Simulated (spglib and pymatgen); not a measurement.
## BaTlIn3: a form to analyse

A powder of BaTlIn₃ is tetragonal.

Simulated powder pattern, Fe Kα, λ = 1.93735 Å (kinematic, ideal powder, no thermal factors, no anomalous dispersion; the 18 strongest lines at most, above 1 %, up to 2θ = 90°):

| 2θ (°) | I/Imax (%) |
|---|---|
| 18.12 | 15 |
| 23.60 | 11 |
| 35.19 | 39 |
| 36.10 | 100 |
| 36.71 | 5.2 |
| 44.35 | 60 |
| 48.28 | 5.6 |
| 48.76 | 34 |
| 51.77 | 19 |
| 57.84 | 20 |
| 58.89 | 5.8 |
| 64.52 | 21 |
| 65.71 | 12 |
| 70.49 | 16 |
| 76.23 | 25 |
| 78.07 | 5.9 |
| 84.87 | 15 |
| 87.19 | 4.8 |

Problem. What lattice and cell parameters give these lines?

Solution. Centring I, a = b = 5.1328 Å, c = 12.3042 Å, α = β = γ = 90.00°. Lines: 18.12° (002), 23.60° (101), 35.19° (103), 36.10° (112), 36.71° (004), 44.35° (200), 48.28° (202), 48.76° (114), 51.77° (105), 57.84° (213), 58.89° (204), 64.52° (220), 65.71° (116), 70.49° (215), 76.23° (312), 78.07° (008), 84.87° (314), 87.19° (305). The structure behind the pattern has space group I-4m2 (No. 119); the lines alone need not fix it.

Structure: Materials Project mp-1227390, relaxed with DFT. Analysis: spglib and pymatgen, 0.01 Å.
